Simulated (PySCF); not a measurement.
Excitations are Tamm–Dancoff values on a coarser integration grid. The basis has no diffuse functions, so Rydberg states are missing or too high.

Z-matrix (Å, degrees):
```
Al
H 1 1.5910
Si 1 2.4580 2 121.03
H 3 1.4897 1 114.47 2 1.76
H 3 1.4923 4 107.69 1 -122.79
H 3 1.4928 4 107.62 5 -114.73
Si 1 2.4586 2 119.36 3 -178.47
H 7 1.4904 1 112.20 2 -157.39
H 7 1.4909 8 107.76 1 -125.07
H 7 1.4937 8 107.05 9 -114.98
```
Charge 0, spin multiplicity 1.

Estimate the S1–T1 gap (TDA), T1 excitation (TDA), dipole moment, total energy, LUMO, S1 excitation (TDA), HOMO and HOMO–LUMO gap that PBE-D3(BJ)/def2-TZVP // PBE0-D4/def2-TZVP (PySCF) returns for this input.


| Item | Result |
|---|---|
| S1–T1 gap (TDA) | 0.56 eV |
| T1 excitation (TDA) | 2.79 eV |
| dipole moment | 0.060 e·Å |
| total energy | -825.1669 Ha |
| LUMO | -3.14 eV |
| S1 excitation (TDA) | 3.36 eV |
| HOMO | -6.28 eV |
| HOMO–LUMO gap | 3.15 eV |
